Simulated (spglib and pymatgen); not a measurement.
FeB₂ in Pnma

Space group Pnma (No. 62); a = 4.820 Å, b = 4.808 Å, c = 3.742 Å, α = 90.00°, β = 90.00°, γ = 90.00°

| atom | site | symmetry | x | y | z |
|---|---|---|---|---|---|
| Fe | 4c | .m. | 0.0196 | 0.2500 | 0.8760 |
| B | 8d | 1 | 0.1609 | 0.0693 | 0.3934 |

**Question.** Decompose the zone-centre vibrations into irreducible representations and say which are IR or Raman active.

**Answer.** Point group mmm, 12 atoms in the primitive cell, 36 modes. Γ = 5Ag + 4B1g + 5B2g + 4B3g + 4Au + 5B1u + 4B2u + 5B3u. Acoustic: B1u + B2u + B3u. IR active: 4B1u + 3B2u + 4B3u. Raman active: 5Ag + 4B1g + 5B2g + 4B3g. Silent: 4Au. (Labels as in phonopy's character tables, standard setting.)

Coordinates from mp-1101938 of the Materials Project (computed, not measured). (spglib and pymatgen; tolerance 0.01 Å.)
